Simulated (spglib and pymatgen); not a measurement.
## ZnNi in P4/mmm

Space group P4/mmm (No. 123); a = 2.697 Å, b = 2.697 Å, c = 3.182 Å, α = 90.00°, β = 90.00°, γ = 90.00°

```
atom  site  symmetry       x       y       z
----  ----  --------  ------  ------  ------
Zn      1d     4/mmm  0.5000  0.5000  0.5000
Ni      1a     4/mmm  0.0000  0.0000  0.0000
```

In a 2×2×2 supercell of the conventional cell, repeated periodically, the Zn atom at (0.5000, 0.5000, 0.5000) of the first cell is replaced by Sc; no atom relaxes.

Problem. What space group results, and how do the sites split?

Solution. Tetragonal, point group 4/mmm (order 16, from 16), Pearson symbol tP16. (No energy is implied.) Sites in one of the equivalent settings:

Space group P4/mmm (No. 123); a = b = 5.3932 Å, c = 6.3639 Å, α = β = γ = 90.00°

```csv
atom,site,symmetry,x,y,z
Sc,1a,4/mmm,0.0000,0.0000,0.0000
Zn,1b,4/mmm,0.0000,0.0000,0.5000
Zn,2f,mmm.,0.0000,0.5000,0.0000
Zn,2e,mmm.,0.0000,0.5000,0.5000
Zn,1c,4/mmm,0.5000,0.5000,0.0000
Zn,1d,4/mmm,0.5000,0.5000,0.5000
Ni,8r,..m,0.2500,0.2500,0.2500
```

Coordinates from mp-429 of the Materials Project (computed, not measured). By spglib and pymatgen, symprec 0.01 Å.
